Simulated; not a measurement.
## Converging shifted k-point meshes: K₄HgAs₂ (R3m, 7 atoms in the cell)

```xyz
7
Lattice="2.8902 1.6687 9.3160 -2.8902 1.6687 9.3160 0.0000 -3.3373 9.3160" Properties=species:S:1:pos:R:3 pbc="T T T"
K      0.0000     0.0000     5.8557
K      0.0000     0.0000    22.1424
K      0.0000     0.0000    10.8629
K      0.0000     0.0000    17.0851
Hg     0.0000     0.0000     0.0000
As     0.0000     0.0000    25.4486
As     0.0000     0.0000     2.4995
```

Method of the run: PBEsol, default PAW files made with PBE (plane waves).

Base settings: basis.ecutwfc = 30.9 Ry; kpoints.mp_grid.grid = 4 4 4; hamiltonian.xc = pbesol; hamiltonian.pseudopotentials = {kind: paw} (the program's default PAW files); scf.occupations.method = fixed.

In this ladder: kpoints.mp_grid.shift = 0.5 0.5 0.5.

Shifted meshes do not hold Γ, so a gap read on them misses any band edge there.

Only quantities that move along the ladder and can be compared are tabulated.

The count of work is k-points × plane waves × bands × iterations; it is no time. Core times come from one kind of shared machine, to one figure; runs under 30 s give none.

The starting cell comes from a database of computed structures (which also holds hypothetical and non-ambient phases and stackings), without a prior relaxation at this level. Its lattice was rescaled by up to half a per cent. One atom was moved a little off its site on purpose. Spin-orbit coupling is off. The program's pressure includes its estimate of the finite-basis (Pulay) stress.

| kpoints.mp_grid.grid | free energy less the last step's (meV/atom) | pressure (GPa) | largest difference of a force vector from the last step's (eV/Å) | gap on the mesh (eV) | count of work / last | core time / last (rough) |
|---|---|---|---|---|---|---|
| 1 1 1 | 147.75 | -1.96 | 0.344 | 1.859 | 0.0029 | – |
| 2 2 2 | 29.39 | -0.60 | 0.020 | 1.111 | 0.0045 | – |
| 3 3 3 | 2.34 | -0.63 | 0.003 | 0.914 | 0.017 | – |
| 4 4 4 | 0.36 | -0.62 | 0.000 | 0.811 | 0.029 | – |
| 5 5 5 | 0.06 | -0.61 | 0.000 | 0.771 | 0.055 | – |
| 6 6 6 | 0.01 | -0.61 | 0.000 | 0.740 | 0.081 | – |
| 7 7 7 | 0.00 | -0.61 | 0.000 | 0.727 | 0.13 | 0.2 |
| 8 8 8 | 0.00 | -0.61 | 0.000 | 0.714 | 0.17 | 0.1 |
| 9 9 9 | 0.00 | -0.61 | 0.000 | 0.709 | 0.25 | 0.3 |
| 10 10 10 | 0.00 | -0.61 | 0.000 | 0.702 | 0.32 | 0.6 |
| 11 11 11 | 0.00 | -0.61 | 0.000 | 0.699 | 0.42 | 0.4 |
| 12 12 12 | 0.00 | -0.61 | 0.000 | 0.695 | 0.53 | 0.9 |
| 13 13 13 | 0.00 | -0.61 | 0.000 | 0.694 | 0.67 | 0.8 |
| 15 15 15 | 0.00 | -0.61 | 0.000 | 0.690 | 1.0 | 1 |

Coarsest kpoints.mp_grid.grid that holds the free energy within 5 meV/atom of the last step, with all finer ones: 3 3 3, at 0.017 of the last step's count of work; the step before is off by 29 meV/atom.

Coarsest kpoints.mp_grid.grid that holds the pressure within 0.2 GPa of the last step, with all finer ones: 2 2 2, at 0.0045 of the last step's count of work; the step before is off by 1.3 GPa.

Keys are those of the program.
